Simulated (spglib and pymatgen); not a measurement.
## Ca₃SnH₂: a form to analyse

Ca3SnH2: orthorhombic, a = 8.8408 Å, b = 11.4180 Å, c = 5.2384 Å, α = 90.00°, β = 90.00°, γ = 90.00°.

**Question.** Compute d for (110) and (201) and their interplanar angle.

**Answer.** d(110) = 6.990 Å, d(201) = 3.378 Å, angle between normals 52.8°; both lie in the zone [1 -1 -2].

**Question.** Give the spacings of the planes (-1 1 1) and (122) and the angle between them.

**Answer.** d(-1 1 1) = 4.192 Å, d(122) = 2.299 Å, angle between normals 43.4°; both lie in the zone [0 1 -1].

**Question.** Compute d for (0 -1 3) and (0 -2 3) and their interplanar angle.

**Answer.** d(0 -1 3) = 1.726 Å, d(0 -2 3) = 1.670 Å, angle between normals 8.3°; both lie in the zone [100].

Structure: Materials Project mp-984605, relaxed with DFT. Analysis: spglib and pymatgen, 0.01 Å.
